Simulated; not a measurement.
# Structural relaxation of random alloy of the MnP-type NiSi-NiGe line, x = 0.75 (64 atoms), part 2 of 3

How does random alloy of the MnP-type NiSi-NiGe line, x = 0.75 (64 atoms) relax, and what do bonds, charges and levels look like afterwards?

Kohn-Sham DFT, PBE, PAW (set soft_2), plane waves.

The cell: 32 Ni, 8 Si and 24 Ge. The host structure and its lattice constant were typed by rule, without a check against the phase diagram. The main run has no spin polarisation.

So far. Step 3 (Cell and atoms relaxed): The relaxation changed the energy by -20.1 meV/atom, and atoms moved by 0.081 Å r.m.s., 0.17 Å at most.

**5. Single point at the relaxed geometry**

The electronic structure is read at the final geometry, in a run of its own.

The input, input.yaml:

```yaml
crystal:
  lattice:
    - [10.80211, 0.00021, 0.00133]
    - [0.00013, 6.77515, 0.00083]
    - [0.00144, 0.0014, 11.6758]
  atoms:
    - { symbol: Ni, position: [0.00715, 0.11768, 0.09632] }
    - { symbol: Ni, position: [0.2476, 0.35522, 0.34525] }
    - { symbol: Ni, position: [0.49541, 0.37668, 0.40425] }
    - { symbol: Ni, position: [0.24806, 0.11741, 0.15608] }
    [... 54 atom lines left out ...]
    - { symbol: Ni, position: [0.00516, 0.88552, 0.90571] }
    - { symbol: Ni, position: [0.75364, 0.62552, 0.65641] }
    - { symbol: Ge, position: [0.5917, 0.6246, 0.79065] }
    - { symbol: Ge, position: [0.65331, 0.87363, 0.54308] }
    - { symbol: Ge, position: [0.9072, 0.87721, 0.71062] }
    - { symbol: Ge, position: [0.84666, 0.62715, 0.95889] }
kpoints:
  mp_grid: { grid: [2, 3, 2] }
hamiltonian:
  xc: pbe
scf:
  occupations: { method: fermi_dirac, width: 0.1 }
output:
  forces: true
  stress: true
  populations: true
  dos:
    method: { smearing: { sigma: 0.08 } }
    de: 0.05
    projected: { site_lists: { Ge: [Ge], Ni: [Ni], Si: [Si] } }
  eigenvalues: true
  write_density: true
  write_potential: true
  volumetric_format: npy
```

Started as:

```sh
dft run input.yaml --threads 11 --pin off --max-ram 102400MiB --backend cuda --events-out ev --progress --plain --runs-dir out
```

Numbers of over 12 decimals in the logs are rounded to 6 here.

The log of the run:

```text
[...]
GPU FFT provider: cuFFT
GPU libraries: cuBLAS 13.8.2, cuFFT 12.4.0, cuSOLVER 12.3.4
Crystal: 64 atoms, lattice volume = 854.504 Å³
Basis set: ecut = 420 eV, 16717 PW (Γ), exchange–correlation on 150×96×160 points (8 copies of the dense FFT grid, shifted against one another)
Bands: 567, of which v1, the nominal top of the filled ones, is band 472 counted from 1 (471 counted from 0)
Symmetry: 1 space group operations
[...]
k-points: 8 of 12 (time reversal used)
[...]
GPU buffer pool allocated for 288000 grid points (all kernels)
[...]
SCF iter   1: F=—  HF=-295059.899882 eV  |F-HF|=—  |Δ(HF+E_count)|=         —  Δρ=4.07e-3  dr2=7.10e-2  ethr=1.77e-3  ⟨swp⟩=5.0  Hψ=15367  notcnv=0  defer=167
[...]
SCF iter  10: F=-295059.896674 eV  HF=-295059.896674 eV  |F-HF|=2.05e-8  |Δ(HF+E_count)|=   1.71e-8  Δρ=1.30e-6  dr2=2.30e-8  ethr=1.06e-11  ⟨swp⟩=9.0  Hψ=36597  notcnv=0
SCF 1 converged in 10 iterations: F = -295059.896674 eV  dr2 = 2.30e-8
[...]
SCF converged after 10 iterations
Free energy (F): -295059.896674 eV
[...]
Internal energy: -295059.384962 eV  (E = F + TS)
E sigma→0 (E₀):  -295059.640818 eV
Entropy (-TS):   -0.511712 eV (-7.995 meV/atom)
Fermi energy:    14.957707 eV
[...]
--- Forces (eV/Å), atoms counted from 1 ---
  atom   1  Ni    -0.00057629    -0.00039185    -0.00069709
  atom   2  Ni    -0.00100903    -0.00065931     0.00019286
  atom   3  Ni    -0.00149008    -0.00169349    -0.00080312
  atom   4  Ni     0.00354586    -0.00293062     0.00116469
  atom   5  Si    -0.00035792    -0.00151583    -0.00020867
  atom   6  Ge     0.00181563    -0.00351233     0.00033640
  atom   7  Ge     0.00017711    -0.00062517    -0.00105002
  atom   8  Si    -0.00174497    -0.00026576    -0.00407691
  atom   9  Ni     0.00322408     0.00057051    -0.00061708
  atom  10  Ni     0.00040382     0.00112409     0.00252997
  atom  11  Ni    -0.00088339     0.00020994     0.00054810
  atom  12  Ni     0.00039685     0.00105439    -0.00034962
  atom  13  Si     0.00077546    -0.00123094     0.00016707
  atom  14  Ge    -0.00039730    -0.00264712     0.00120007
[...]
atom  63  Ge    -0.00174685    -0.00029987    -0.00028820
  atom  64  Ge    -0.00262882     0.00047560    -0.00086986
  max |Σ_I F_I| component: 1.63e-5 eV/Å
--- Stress (GPa, compression-positive) ---
        0.036434      -0.000589      -0.000979
       -0.000589      -0.008771       0.001281
       -0.000979       0.001281       0.012152
  P = ⅓ Tr σ = 0.0133 GPa (0.133 kbar)
--- Band table (eV; the first three rows and the last of 8) ---
[...]
--- Löwdin populations: 64 sites ---
  site symbol       q [e]
     0     Ni     17.4784
     1     Ni     17.4767
     2     Ni     17.4784
[...]
63     Ge     14.3586
  spilling = 0.006577 (of n_electrons = 944.000000)
```

It took 6 s on 1 × NVIDIA H100 80GB HBM3 with 11 threads of AMD EPYC 7R13 (Zen 3), shared host; peak memory 2.7 GiB; 22 s of CPU time.

That memory is the host's; the program planned up to 36.4 GiB on the GPU.

Numbers from this run:

| Item | Value |
| --- | --- |
| free energy | -295059.8967 eV |
| free energy per atom | -4610.3109 eV/atom |
| SCF cycles | 10 |
| pressure | 0.01327 GPa |
| r.m.s. force component | 0.00148 eV/Å |
| longest force | 0.00488 eV/Å |
| Fermi energy | 14.96 eV |
| levels partly filled by over 2 per cent | 60 |
| spilling of the projection | 0.006577 |

Löwdin charges by element (they lack the spilled electrons, 0.097 e an atom on average):

```
element  coordination  atoms  mean charge (e)  spread   least    most
     Ge           all     24           -0.352   0.008  -0.364  -0.336
     Ni           all     32            0.522  0.0029   0.516   0.528
     Si           all      8           -0.258   0.007  -0.272  -0.246
```

States in the cell by windows of 1 eV, zero at the Fermi level; the larger projections on atomic orbitals stand beside the total:

```
from (eV)  to (eV)  total   Ni d  Ge p  Si p  Ge s  Ni s
      -10       -9   12.4    0.6   2.1   0.7   6.5   1.4
       -9       -8   21.4    2.3   2.5   0.7  10.8   1.9
       -8       -7    7.6    1.2   0.6   0.2   2.5   0.3
       -7       -6    3.4    0.6   1.5   0.6   0.1   0.5
       -6       -5   24.8    5.9  10.7   3.9   1.2   2.4
       -5       -4   30.5   12.5   9.8   3.5   1.6   2.2
       -4       -3   84.0   60.0  14.4   5.0   1.0   1.9
       -3       -2  119.7  102.7  10.2   2.9   0.6   0.8
       -2       -1   96.4   84.4   6.2   2.0   1.0   0.8
       -1        0   24.9   15.3   5.2   1.7   1.2   0.5
        0        1   26.5   10.9   8.0   2.7   2.4   0.9
        1        2   23.4    7.1   8.6   2.9   2.0   1.0
        2        3   24.1    5.1  10.0   3.3   1.6   2.1
        3        4   27.1    3.8  12.0   4.0   1.3   3.3
        4        5   21.1    2.1  10.1   3.3   0.7   2.2
```

Between -26 and -10 eV lie 263 more states.

The stored curve holds about 688 of the 944 electrons; the rest, give or take the few that broadening carries across the Fermi level, lie in deeper levels below its range.

The levels nearest the highest filled one (over half full), pooled over k-points and spins:

```
level less the highest filled one (eV)  occupation
                               -0.0512        1.44
                               -0.0393        1.39
                               -0.0346        1.37
                                -0.018         1.3
                               -0.0038        1.23
                                     0        1.22
                                 0.154         0.5
                                 0.169       0.446
                                 0.172       0.435
                                 0.182       0.403
                                 0.198       0.353
                                 0.207       0.327
```

Valence density in the ac plane at fractional y = 0.117, with atoms of Ni and Si and Ge within 0.2 Å of it. It is the smooth field of the valence electrons, not physical close to the nuclei.

Ten steps, logarithmic in the rise over the least value, from '_' (0 e/Å³) to '@' (46 e/Å³), each cell a mean:
```
________________::**@@##::..__________________::**@@##--..__
________________::++##++::____________________..++##**::..__
__________________......________________________......______
__....__________________________..----..____________________
__________..__________________..==%%%%==..__________________
________......________________..--####==..__________________
__..........::----::____________..::::....::----..__________
......____..++%%%%++..____........______::**%%%%==..______..
##++::____..++%%%%++..__..--****==..____::**@@%%==..____::++
@@##--______..----::..__..++@@@@**::____..::==--..____..--%%
##++::__________..........--****==..__________..........::++
....______________..__..........______________..::==--......
________________________....__________________::**@@##::..__
________________..______..____________________::++##++::____
__________________..____________________________..::..______
__..____________________________..--==::..__________________
__________..__________________..==%%%%++..__________________
________......________________..--**##==..__________________
__..........::----..____________....::....::--::..__________
......__..::**%%##==..______........__..::++%%##--..______..
##++::____::**@@%%==..____::++**++::____::**@@%%==..____::++
@@##--..__..::==--..____..--%%@@%%--____..--====::____..--##
**++::__________..........::++##++::________............::++
....____________..::==--..........____________..::==--......
```
Columns run along a (10.8 Å), rows up along c (11.7 Å). Atoms in or near the plane, at fractional coordinates: Ni at (0.01, 0.10), Ni at (0.25, 0.16), Si at (0.09, 0.29), Si at (0.35, 0.46), Ni at (0.01, 0.60), Ni at (0.26, 0.66), Si at (0.10, 0.79), Ge at (0.34, 0.96), Ni at (0.51, 0.09), Ni at (0.75, 0.15), Ge at (0.60, 0.29), Ge at (0.84, 0.46), Ni at (0.50, 0.60), Ni at (0.75, 0.66) and more.

Electrostatic potential energy in the ac plane at fractional y = 0.117, with atoms of Ni and Si and Ge within 0.2 Å of it. With pseudopotentials it is smooth inside the atoms' cores, unlike the true potential.

Ten even steps from '_' (-52 eV) to '@' (18 eV), each cell a mean:
```
@@@@@@@@@@@@@@%%**==----++%%@@@@@@@@@@@@@@@@%%**==----++%%@@
@@@@@@@@@@@@@@@@**==--==**%%@@@@@@@@@@@@@@@@@@**==--==**%%@@
@@@@@@@@@@@@@@@@%%######%%@@@@@@@@%%%%@@@@@@@@%%##**##%%@@@@
@@##++++**%%@@@@@@@@@@@@@@@@@@%%##++++**%%@@@@@@@@@@@@@@@@@@
%%==..__--##@@@@@@@@@@@@@@@@@@##++----==##@@@@@@@@@@@@@@@@@@
%%==....--##@@@@@@@@@@@@@@@@@@##++----++##@@@@@@@@@@@@@@@@@@
@@%%****##%%##++++##@@@@@@@@@@@@##****##%%##****%%@@@@@@@@@@
%%%%@@@@@@%%--____--%%@@@@@@%%%%%%@@@@@@##--____==%%@@@@@@%%
::--##@@@@%%--____--%%@@@@++::::==%%@@@@##::____==%%@@@@##--
__..++@@@@@@##****##@@@@%%--____::##@@@@@@##++++%%@@@@%%++__
::==##@@@@@@@@@@@@%%%%%%%%++::::++%%@@@@@@@@@@@@%%%%@@@@##--
%%@@@@@@@@@@@@@@%%++--==##%%%%%%@@@@@@@@@@@@@@##**++**##%%%%
@@@@@@@@@@@@@@@@**::__..++%%@@@@@@@@@@@@@@@@%%**==--==**%%@@
@@@@@@@@@@@@@@@@##--..::**%%@@@@@@@@@@@@@@@@@@**==--==**%%@@
@@@@@@@@@@@@@@@@@@%%####%%@@@@@@@@%%%%@@@@@@@@%%##**##%%@@@@
@@##++++##%%@@@@@@@@@@@@@@@@@@%%##++++**%%@@@@@@@@@@@@@@@@@@
##--____--##@@@@@@@@@@@@@@@@@@##++----==##@@@@@@@@@@@@@@@@@@
%%==....==%%@@@@@@@@@@@@@@@@@@%%++==--++##@@@@@@@@@@@@@@@@@@
@@%%****##%%##++**%%@@@@@@@@@@@@%%##**##%%##****%%@@@@@@@@@@
%%%%@@@@@@##::__..++%%@@@@@@%%%%%%@@@@@@##--__..++%%@@@@@@%%
::--##@@@@##::____==%%@@@@##==::==##@@@@##::____==%%@@@@##--
____++@@@@@@**++++%%@@@@@@++______++@@@@%%**==++##@@@@@@++__
::--##@@@@@@@@@@@@%%%%%%%%##--..--##@@@@@@@@@@@@%%%%%%%%##--
%%%%@@@@@@@@@@@@##**++++##%%%%%%%%@@@@@@@@@@@@%%**++++##%%%%
```
Columns run along a (10.8 Å; values clipped at the 3rd and 97th percentile), rows up along c (11.7 Å). Atoms in or near the plane, at fractional coordinates: Ni at (0.01, 0.10), Ni at (0.25, 0.16), Si at (0.09, 0.29), Si at (0.35, 0.46), Ni at (0.01, 0.60), Ni at (0.26, 0.66), Si at (0.10, 0.79), Ge at (0.34, 0.96), Ni at (0.51, 0.09), Ni at (0.75, 0.15), Ge at (0.60, 0.29), Ge at (0.84, 0.46), Ni at (0.50, 0.60), Ni at (0.75, 0.66) and more.

Mean Löwdin charges: Ge -0.35, Ni +0.52, Si -0.26 e (they miss 0.66 % of the electrons, so they add up to more than the cell's charge). Within 0.4 eV of the Fermi level the largest share is Ni d (54 % of the projected weight).

Local excerpt of 17 atoms (numbers count through the whole input) about Si5, one of the 8 Si atoms; x, y, z are measured from there.

```
atom      x      y      z  distance (Å)  Löwdin charge (e)
 Si5   0.00   0.00   0.00          0.00              -0.26
 Ni4   1.69  -0.05  -1.55          2.29               0.52
Ni35  -0.98   1.63   1.34          2.33               0.52
Ni51  -0.98  -1.63   1.35          2.33               0.52
Ni18   1.68  -1.56   0.68          2.39               0.52
 Ni2   1.69   1.56   0.66          2.39               0.52
 Ni1  -0.91  -0.05  -2.24          2.42               0.52
Ge55  -2.00  -1.70  -0.91          2.78              -0.36
Ge39  -2.01   1.70  -0.96          2.80              -0.36
Ge40  -2.70   0.01   1.97          3.34              -0.35
Ge21   0.07  -3.38   0.07          3.39              -0.34
Ge21   0.07   3.39   0.07          3.39              -0.34
 Ge6   0.69   1.70  -2.87          3.40              -0.34
 Si8   2.74   0.00   2.02          3.41              -0.27
Si22   0.72  -1.68  -2.91          3.44              -0.25
Ge14   0.73   1.68   2.97          3.49              -0.35
Ge30   0.74  -1.67   2.97          3.49              -0.35
```

**6. K-mesh 3×4×3**

A denser mesh tests the sampling of the Brillouin zone.

Changes to input.yaml since step 5:

```diff
@@ -8,3 +8,3 @@
 kpoints:
-  mp_grid: { grid: [2, 3, 2] }
+  mp_grid: { grid: [3, 4, 3] }
 hamiltonian:
@@ -22,4 +22 @@
   eigenvalues: true
-  write_density: true
-  write_potential: true
-  volumetric_format: npy
```

The log of the run:

```text
[...]
concurrent solve slots: 10 of 11 are kept, ahead of what memory takes: no pass of the eigensolver takes more rounds on 10
[...]
GPU FFT provider: cuFFT
GPU libraries: cuBLAS 13.8.2, cuFFT 12.4.0, cuSOLVER 12.3.4
Crystal: 64 atoms, lattice volume = 854.504 Å³
Basis set: ecut = 420 eV, 16717 PW (Γ), exchange–correlation on 150×96×160 points (8 copies of the dense FFT grid, shifted against one another)
Bands: 567, of which v1, the nominal top of the filled ones, is band 472 counted from 1 (471 counted from 0)
Symmetry: 1 space group operations
[...]
k-points: 19 of 36 (time reversal used)
[...]
GPU buffer pool allocated for 288000 grid points (all kernels)
[...]
SCF iter   1: F=—  HF=-295059.590413 eV  |F-HF|=—  |Δ(HF+E_count)|=         —  Δρ=3.15e-3  dr2=5.86e-2  ethr=1.77e-3  ⟨swp⟩=5.0  Hψ=36091  notcnv=0  defer=442
[...]
SCF iter   9: F=—  HF=-295059.597399 eV  |F-HF|=—  |Δ(HF+E_count)|=   4.09e-8  Δρ=2.25e-6  dr2=1.17e-7  ethr=1.06e-11  ⟨swp⟩=9.2  Hψ=47029  notcnv=0
SCF iter  10: F=-295059.597399 eV  HF=-295059.597399 eV  |F-HF|=1.29e-8  |Δ(HF+E_count)|=   3.55e-8  Δρ=1.13e-6  dr2=1.40e-8  ethr=1.06e-11  ⟨swp⟩=3.0  Hψ=28834  notcnv=0
SCF 1 converged in 10 iterations: F = -295059.597399 eV  dr2 = 1.40e-8
[...]
SCF converged after 10 iterations
Free energy (F): -295059.597399 eV
[...]
Internal energy: -295058.926720 eV  (E = F + TS)
E sigma→0 (E₀):  -295059.262060 eV
Entropy (-TS):   -0.670679 eV (-10.479 meV/atom)
Fermi energy:    14.938113 eV
[...]
Σ components = -295059.597399   (vs F -295059.597399, Δ=0.00e0)
--- Forces (eV/Å), atoms counted from 1 ---
  atom   1  Ni     0.01574242     0.00270852    -0.00478754
  atom   2  Ni    -0.00815984     0.00875560    -0.00660983
  atom   3  Ni    -0.00458379    -0.00151350     0.00176581
  atom   4  Ni    -0.00425125    -0.00121414     0.00738803
[...]
atom  64  Ge     0.02101122    -0.00239781     0.00320701
  max |Σ_I F_I| component: 9.62e-6 eV/Å
--- Stress (GPa, compression-positive) ---
       -0.008789      -0.001406       0.005384
       -0.001406       0.562550       0.000985
        0.005384       0.000985      -0.272050
  P = ⅓ Tr σ = 0.0939 GPa (0.939 kbar)
--- Band table (eV; the first three rows and the last of 19) ---
[...]
--- Löwdin populations: 64 sites ---
  site symbol       q [e]
     0     Ni     17.4769
     1     Ni     17.4749
     2     Ni     17.4766
[...]
63     Ge     14.3604
  spilling = 0.006568 (of n_electrons = 944.000000)
```

It took 9.2 s on 1 × NVIDIA H100 80GB HBM3 with 11 threads; peak memory 3.1 GiB; 49 s of CPU time.

That memory is the host's; the program planned up to 43.9 GiB on the GPU.

Geometry and reference: those of the single point at the relaxed geometry.

Forces differ from those of the single point at the relaxed geometry by 9.2 meV/Å r.m.s.; the energy by +4.7 meV/atom and the pressure by +0.081 GPa. It took 9.2 s and 10 cycles; the reference's time can't be set against it, since the two runs asked for unlike analyses.

(Continued in part 3 of 3.)

[Logs are printed without paths, hosts, clocks, repeated set-up lines and the standing remarks that a program may print on its own settings, such as how far it seeks lower states.]

[Hosts, paths, dates, database ids (printed as entryN), source tags and the programs' standing remarks are cut or masked in the printed files.]
